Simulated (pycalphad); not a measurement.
# Effect of Al content in Mn-Al

CALPHAD calculation (pycalphad, COST 507 light-alloy database (1999)), 1 atm. These are 1990s assessments: newer ones move some temperatures and phases. Amounts are mole fractions of atoms. Kinetics are ignored, which matters at the lower temperatures.

```json
[
 {"alloy": "Mn-7.66Al (wt.%)", "liquidus (°C)": "1307", "first solid": "BCC_A2", "solidus (°C)": "1306", "phases at 487 °C": "CUB_A13 1.00"},
 {"alloy": "Mn-11.96Al (wt.%)", "liquidus (°C)": "1307", "first solid": "BCC_A2", "solidus (°C)": "1306", "phases at 487 °C": "CUB_A13 1.00"},
 {"alloy": "Mn-16.64Al (wt.%)", "liquidus (°C)": "___", "first solid": "BCC_A2", "solidus (°C)": "___", "phases at 487 °C": "CUB_A13 1.00"}
]
```

Task: Fill in the missing entries.

Result: 
- Mn-16.64Al (wt.%), liquidus (°C): 1294
- Mn-16.64Al (wt.%), solidus (°C): 1284

BCC_A2 is bcc; CUB_A13 is β-Mn.
